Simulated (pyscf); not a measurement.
Optimised with ωB97X-D3(BJ)/def2-SVP in PySCF.

Problem. PBE/def2-TZVP puts the barrier of H₃Si–SiH₂–SiH₃ + Cl–Ge:–Cl [singlet] → H₃Si–SiH(SiH₃)–Cl + Cl–GeH: [singlet] (four-centre exchange; singlet surface; H–Si, Cl–Ge broken, Cl–Si, Ge–H formed) at 18.4 kcal/mol and the reaction energy at +15.3 kcal/mol, from the separated reactants. What do B3LYP-D3(BJ)/def2-TZVP, PBE0-D3(BJ)/def2-TZVP, ωB97M-D3(BJ)/def2-TZVP give on the same structures?

Solution. B3LYP-D3(BJ): ΔE‡ = 17.6 kcal/mol, ΔE = +13.6 kcal/mol; PBE0-D3(BJ): ΔE‡ = 14.5 kcal/mol, ΔE = +13.4 kcal/mol; ωB97M-D3(BJ): ΔE‡ = 18.2 kcal/mol, ΔE = +12.4 kcal/mol. PBE's barrier matches one of them and lies within 3.9 kcal/mol of the others. Its reaction energy lies over all of them, by 1.7 to 2.9 kcal/mol. On the reactant side the descent ends in a complex, 8.0 kcal/mol under the separated species and 22.3 kcal/mol under the saddle at ωB97X-D3(BJ)/def2-TZVP. On the product side the descent ends in a bound adduct, 10.8 kcal/mol under the separated species and 12.1 kcal/mol under the saddle at ωB97X-D3(BJ)/def2-TZVP. At ωB97X-D3(BJ)/def2-TZVP the barrier from the zero used here is 14.3 kcal/mol. One saddle was located; it need not be the lowest between these sides. Elements up to Kr have no core potential and no relativistic terms here.
